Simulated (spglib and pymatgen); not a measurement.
```cif
data_Eu2K6O16V4
_chemical_formula_sum 'K6 Eu2 V4 O16'
_space_group_name_H-M_alt 'P21/m'
_space_group_IT_number 11
_space_group_name_Hall '-P 2yb'
_cell_length_a 7.66398
_cell_length_b 6.06312
_cell_length_c 10.04985
_cell_angle_alpha 90.000
_cell_angle_beta 91.139
_cell_angle_gamma 90.000
loop_
_space_group_symop_operation_xyz
  'x, y, z'
  '-x, -y, -z'
  '-x, y+1/2, -z'
  'x, -y+1/2, z'
loop_
_atom_site_label
_atom_site_type_symbol
_atom_site_symmetry_multiplicity
_atom_site_Wyckoff_symbol
_atom_site_fract_x
_atom_site_fract_y
_atom_site_fract_z
_atom_site_occupancy
K1 K 2 e 0.00360 0.25000 0.69270 1
K2 K 2 e 0.31020 0.25000 0.41820 1
K3 K 2 e 0.85970 0.25000 0.08090 1
Eu1 Eu 2 e 0.48640 0.75000 0.21650 1
V1 V 2 e 0.31170 0.25000 0.07270 1
V2 V 2 e 0.74030 0.25000 0.40960 1
O1 O 2 e 0.52780 0.25000 0.02870 1
O2 O 2 e 0.19560 0.25000 0.92320 1
O3 O 4 f 0.26210 0.01470 0.16720 1
O4 O 2 e 0.03670 0.75000 0.59430 1
O5 O 2 e 0.67130 0.25000 0.57510 1
O6 O 4 f 0.66100 0.01200 0.32950 1
```

Task: Do the factor-group analysis of the Γ-point phonons.

Result: Point group 2/m, 28 atoms in the primitive cell, 84 modes. Γ = 26Ag + 16Bg + 16Au + 26Bu. Acoustic: Au + 2Bu. IR active: 15Au + 24Bu. Raman active: 26Ag + 16Bg. Silent: none. (Labels as in phonopy's character tables, standard setting.)

Coordinates from mp-542181 of the Materials Project (computed, not measured). Worked out with spglib and pymatgen to 0.01 Å.
